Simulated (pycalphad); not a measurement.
Phase fractions of Al-0.9782Sn-23.37Zn (wt.%)

Source of the numbers: pycalphad with the COST 507 light-alloy database (1999); pressure 1 atm. The database dates from 1999; later assessments differ in places, in temperatures and in the compounds included. Phase fractions are per mole of atoms.

```json
[
 {"T (°C)": "627", "LIQUID": "1.000", "FCC_A1": "-", "HCP_ZN": "-", "BCT_A5": "-"},
 {"T (°C)": "587", "LIQUID": "0.273", "FCC_A1": "0.727", "HCP_ZN": "-", "BCT_A5": "-"},
 {"T (°C)": "547", "LIQUID": "0.049", "FCC_A1": "0.951", "HCP_ZN": "-", "BCT_A5": "-"},
 {"T (°C)": "507", "LIQUID": "0.018", "FCC_A1": "0.982", "HCP_ZN": "-", "BCT_A5": "-"},
 {"T (°C)": "467", "LIQUID": "0.010", "FCC_A1": "0.990", "HCP_ZN": "-", "BCT_A5": "-"},
 {"T (°C)": "427", "LIQUID": "…", "FCC_A1": "…", "HCP_ZN": "-", "BCT_A5": "-"},
 {"T (°C)": "387", "LIQUID": "0.006", "FCC_A1": "0.994", "HCP_ZN": "-", "BCT_A5": "-"},
 {"T (°C)": "347", "LIQUID": "0.005", "FCC_A1": "0.995", "HCP_ZN": "-", "BCT_A5": "-"},
 {"T (°C)": "307", "LIQUID": "0.004", "FCC_A1": "0.996", "HCP_ZN": "-", "BCT_A5": "-"},
 {"T (°C)": "267", "LIQUID": "0.004", "FCC_A1": "0.996", "HCP_ZN": "-", "BCT_A5": "-"},
 {"T (°C)": "227", "LIQUID": "0.003", "FCC_A1": "0.959", "HCP_ZN": "0.038", "BCT_A5": "-"},
 {"T (°C)": "187", "LIQUID": "-", "FCC_A1": "…", "HCP_ZN": "…", "BCT_A5": "0.003"},
 {"T (°C)": "147", "LIQUID": "-", "FCC_A1": "0.914", "HCP_ZN": "0.083", "BCT_A5": "0.003"},
 {"T (°C)": "107", "LIQUID": "-", "FCC_A1": "0.902", "HCP_ZN": "0.095", "BCT_A5": "0.003"}
]
```

Q: Some entries are withheld; supply them.

A: 
- 427, LIQUID: 0.007
- 427, FCC_A1: 0.993
- 187, FCC_A1: 0.932
- 187, HCP_ZN: 0.066

FCC_A1 is fcc; HCP_ZN is hcp (Zn); BCT_A5 is bct (Sn).
